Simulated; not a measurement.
A run for the program: R-MP2/aug-cc-pVTZ on AsH3 (SMILES [AsH3]) with ghost functions, monomers drawn apart or pushed together. The run froze 14 orbitals, filled d shells among them.

Input for the program:
```yaml
crystal:
  periodic: [false, false, false]
  atoms:
    - {symbol: As, position_ang: [-0.24435326, -0.10798537, 4.19952077]}
    - {symbol: H, position_ang: [0.97854388, 0.79435622, 4.28763893]}
    - {symbol: H, position_ang: [0.61117921, -1.35990228, 4.06462700]}
    - {symbol: H, position_ang: [-0.32402927, -0.25172684, 5.71922139]}
basis:
  gaussian:
    orbitals: aug-cc-pVTZ
    ghost_atoms:
      - {symbol: C, position_ang: [0.67961374, 0.21391318, -0.39599654]}
      - {symbol: N, position_ang: [1.23491063, 0.01474633, 0.58633894]}
      - {symbol: H, position_ang: [0.16018253, 0.39957832, -1.30911524]}
magnetization: {spin_polarized: false}
correlation: {method: mp2, electrons: outside_noble_gas}
scf: {lower_state_search: off}
```

It printed:

```
Functional definition: HF
[...]
these checks for a lower state are left out or cut short: stability, starts, cluster_reference, orbital_swaps, neighbouring_geometries, increment
integrals: 0.54 GiB planned
1403 factors; integrals over basis functions are off by at most 1.4e-3 eV
mean field: 0.73 GiB planned
mean field evaluation 1: about -60843.4249 eV, gradient 8.6e0 eV
mean field evaluation 2: about -60843.4389 eV, gradient 8.6e0 eV
mean field evaluation 4: about -60843.9375 eV, gradient 8.4e-1 eV
mean field evaluation 8: about -60843.9417 eV, gradient 5.8e-2 eV
mean field -60843.94171027 eV, -2235.9736163476 hartree, gradient 6.0e-7 eV, S^2 0.000000; 0 other end points of the search recorded, 0 dependent functions left out
14 core orbitals not correlated
reference -60843.94171027 eV, -2235.9736163476 hartree; 4, 4 occupied and 225, 225 virtual orbitals, 1403 factors
second order -4.36419871 eV of doubles, -0.00000000 eV of singles
Total energy: -60848.30590899 eV, -2236.1339976923 hartree
Checks for a lower state left out: stability, starts, cluster_reference, orbital_swaps, neighbouring_geometries, increment
```

Self-consistency was reached.

Cost: around 10 core-seconds (rough).
